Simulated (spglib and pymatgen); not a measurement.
## CaP2H4O8 in P-1

Space group P-1 (No. 2); a = 5.580 Å, b = 7.810 Å, c = 8.381 Å, α = 111.20°, β = 108.54°, γ = 93.67°

```tsv
atom	site	symmetry	x	y	z
Ca	2i	1	0.1915	0.3176	0.4198
H	1c	-1	0.0000	0.5000	0.0000
H	1f	-1	0.5000	0.0000	0.5000
H	2i	1	0.1508	0.1438	0.7808
H	2i	1	0.2440	0.9824	0.0014
H	2i	1	0.4051	0.6775	0.0623
P	2i	1	0.1726	0.7321	0.3132
P	2i	1	0.5225	0.2554	0.1571
O	2i	1	0.5574	0.7140	0.0300
O	2i	1	0.7757	0.1853	0.1842
O	2i	1	0.2864	0.1013	0.1186
O	2i	1	0.5148	0.4216	0.3188
O	2i	1	0.0443	0.6038	0.3753
O	2i	1	0.1701	0.6298	0.1153
O	2i	1	0.5451	0.1687	0.5557
O	2i	1	0.0258	0.9030	0.3158
```

**Question.** Decompose the zone-centre vibrations into irreducible representations and say which are IR or Raman active.

**Answer.** Point group -1, 30 atoms in the primitive cell, 90 modes. Γ = 42Ag + 48Au. Acoustic: 3Au. IR active: 45Au. Raman active: 42Ag. Silent: none. (Labels as in phonopy's character tables, standard setting.)

**Question.** State what symmetry allows for the dielectric, piezoelectric and elastic tensors.

**Answer.** 
- Point group = -1
- Centre of inversion = yes
- Chiral (Sohncke) group = no
- Spontaneous polarisation = forbidden
- Dielectric tensor = 6 independent; non-zero ε11, ε22, ε33, ε23, ε13, ε12
- Piezoelectric tensor = all zero
- Elastic tensor = 21 independent; non-zero C11, C12, C13, C14, C15, C16, C22, C23, C24, C25, C26, C33, C34, C35, C36, C44, C45, C46, C55, C56, C66

(Cartesian frame: a along x, b in the xy plane; Voigt indices.)

The structure is the DFT-relaxed one (GGA, GGA+U or r2SCAN) of Materials Project entry mp-24361. By spglib and pymatgen, symprec 0.01 Å.
